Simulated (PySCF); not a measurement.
Gas-phase reaction: SeF4 + 2 F → SeF6

Energies from PySCF, thermal terms from the rigid-rotor harmonic-oscillator model, ideal gas at 1 bar. † marks an energy on the PBE0/def2-TZVP geometry and frequencies; other levels use their own. Open shells (unrestricted): F (multiplicity 2); the rest are closed-shell singlets. Spin-orbit splitting is ignored; it lowers the true energy and changes the entropy of F. B3LYP is the form with VWN-RPA correlation. Se: all electrons, no relativistic terms.

B3LYP/def2-TZVP† gives ΔH°(298 K) = -477 kJ.

Q: What do r2SCAN/def2-TZVP†, PBE/def2-SVP, ωB97M-V/def2-TZVP† give?

A: r2SCAN/def2-TZVP†: -545 kJ; PBE/def2-SVP: -566 kJ; ωB97M-V/def2-TZVP†: -529 kJ. For scale, ΔH°(298 K) is -477 kJ at this level, -529 kJ at ωB97M-V/def2-TZVP†, and runs from -721 to -216 kJ over the 19 levels computed.
